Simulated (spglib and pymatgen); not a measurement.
A powder of Be12Pd is tetragonal.

Simulated powder pattern, Cu Kα, λ = 1.54184 Å (kinematic, ideal powder, no thermal factors, no anomalous dispersion; the 18 strongest lines at most, above 1 %, up to 2θ = 90°):

| 2θ (°) | I/Imax (%) |
|---|---|
| 17.24 | 100 |
| 24.48 | 40 |
| 24.55 | 92 |
| 34.89 | 19 |
| 34.95 | 86 |
| 39.17 | 33 |
| 43.13 | 32 |
| 43.27 | 8.7 |
| 46.90 | 15 |
| 50.17 | 15 |
| 50.21 | 44 |
| 50.34 | 25 |
| 56.63 | 11 |
| 59.77 | 18 |
| 68.27 | 16 |
| 73.72 | 8.8 |
| 73.81 | 11 |
| 84.48 | 9.7 |

Index the lines and give the lattice centring and cell parameters.

Centring I, a = 7.273 Å, b = 7.273 Å, c = 4.182 Å, α = 90.00°, β = 90.00°, γ = 90.00°. Lines: 17.24° (110), 24.48° (200), 24.55° (101), 34.89° (220), 34.95° (211), 39.17° (310), 43.13° (301), 43.27° (002), 46.90° (112), 50.17° (400), 50.21° (321), 50.34° (202), 56.63° (411), 59.77° (312), 68.27° (431)+(501), 73.72° (521), 73.81° (422), 84.48° (323). The structure behind the pattern has space group I4/mmm (No. 139); the lines alone need not fix it.

Structure: Materials Project mp-12666, relaxed with DFT. Worked out with spglib and pymatgen to 0.01 Å.
